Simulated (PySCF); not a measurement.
Gas-phase reaction: 2 Al2O + 3 H2O2 → 2 Al(OH)3 + Al2O2

Method: PySCF energies plus ideal-gas RRHO corrections (1 bar). S°(298 K) at PBE0/def2-TZVP differs from the NASA 1993 table for Al2O (+6 J/mol/K), H2O2 (-8 J/mol/K), Al2O2 (-11 J/mol/K); whether the harmonic model or the table's entry is off was not settled. † marks an energy on the PBE0/def2-TZVP geometry and frequencies; other levels use their own. CCSD(T) freezes the core. 6-31G* has spherical d functions here. All species are closed-shell singlets. B3LYP is the form with VWN-RPA correlation. No R ln 2 is added for the mirror-image form of H2O2. Al(OH)3: computed as isolated molecules; such fragments, hydroxides, amides, oligomers or adducts are transient or little studied in the gas. CCSD(T) isn't extrapolated to the basis-set limit; its ΔH°(298 K) is -1522.7 kJ in def2-SVP and -1630.5 kJ in def2-TZVPP. The harmonic model lacks anharmonicity and excited electronic states, which grow with temperature; levels with a mode under 35 cm⁻¹ are left out. Strong static correlation: Al2O2. Internal rotation in H2O2 is treated as a harmonic vibration of one conformer, which makes the entropy rough. Soft modes under 120 cm⁻¹ make the harmonic entropy rough for Al2O. Warning, large T1 diagnostic: Al2O2 (CCSD(T)/def2-TZVPP†).

ΔH° and ΔS° at 298 K: B3LYP/6-31G* -1452 kJ, -324 J/K; CCSD(T)/def2-TZVPP† -1631 kJ, -319 J/K; PBE/def2-TZVP† -1535 kJ, -319 J/K; PBE0/def2-QZVP† -1583 kJ, -319 J/K; PBE0/def2-SVP† -1508 kJ, -319 J/K.

Task: With the heat capacities included, give log10 K (1 bar) at 800, 1200, 1400, 1600, 1800 K from B3LYP/6-31G*, CCSD(T)/def2-TZVPP†, PBE/def2-TZVP†, PBE0/def2-QZVP†, PBE0/def2-SVP†.

Result: 
```csv
T (K),B3LYP/6-31G*,CCSD(T)/def2-TZVPP†,PBE/def2-TZVP†,PBE0/def2-QZVP†,PBE0/def2-SVP†
800,78.5,90.4,84.2,87.3,82.4
1200,47.3,55.4,51.3,53.4,50.1
1400,38.5,45.5,41.9,43.7,40.9
1600,31.9,38.0,34.9,36.5,34.1
1800,26.8,32.3,29.5,30.9,28.7
```
